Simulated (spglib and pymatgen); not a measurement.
Space group Pmn2₁ (No. 31); a = 12.726 Å, b = 7.598 Å, c = 6.906 Å, α = β = γ = 90.00°

```tsv
atom	site	symmetry	x	y	z
Tm	4b	1	0.1630	0.7515	0.2349
Cu	4b	1	0.1666	0.1188	0.3713
Cu	2a	m..	0.5000	0.3835	0.1232
Cu	4b	1	0.1779	0.3805	0.1235
Cu	2a	m..	0.5000	0.1173	0.3727
Te	4b	1	0.1657	0.0674	0.9774
Te	4b	1	0.3381	0.5640	0.0048
Te	2a	m..	0.0000	0.9400	0.4898
Te	2a	m..	0.5000	0.4476	0.4975
```

**Question.** List all atoms of the conventional cell.

**Answer.** 28 atoms, in fractional coordinates:

| atom | x | y | z |
|---|---|---|---|
| Tm | 0.1630 | 0.7515 | 0.2349 |
| Tm | 0.3370 | 0.2485 | 0.7349 |
| Tm | 0.6630 | 0.2485 | 0.7349 |
| Tm | 0.8370 | 0.7515 | 0.2349 |
| Cu | 0.1667 | 0.1188 | 0.3713 |
| Cu | 0.3333 | 0.8812 | 0.8713 |
| Cu | 0.6667 | 0.8812 | 0.8713 |
| Cu | 0.8333 | 0.1188 | 0.3713 |
| Cu | 0.0000 | 0.6165 | 0.6232 |
| Cu | 0.5000 | 0.3835 | 0.1232 |
| Cu | 0.1779 | 0.3805 | 0.1235 |
| Cu | 0.3221 | 0.6195 | 0.6235 |
| Cu | 0.6779 | 0.6195 | 0.6235 |
| Cu | 0.8221 | 0.3805 | 0.1235 |
| Cu | 0.0000 | 0.8827 | 0.8727 |
| Cu | 0.5000 | 0.1173 | 0.3727 |
| Te | 0.1657 | 0.0674 | 0.9774 |
| Te | 0.3343 | 0.9326 | 0.4774 |
| Te | 0.6657 | 0.9326 | 0.4774 |
| Te | 0.8343 | 0.0674 | 0.9774 |
| Te | 0.1619 | 0.4360 | 0.5048 |
| Te | 0.3381 | 0.5640 | 0.0048 |
| Te | 0.6619 | 0.5640 | 0.0048 |
| Te | 0.8381 | 0.4360 | 0.5048 |
| Te | 0.0000 | 0.9400 | 0.4898 |
| Te | 0.5000 | 0.0600 | 0.9898 |
| Te | 0.0000 | 0.5524 | 0.9975 |
| Te | 0.5000 | 0.4476 | 0.4975 |

Coordinates from mp-640889 of the Materials Project (computed, not measured). (spglib and pymatgen; tolerance 0.01 Å.)
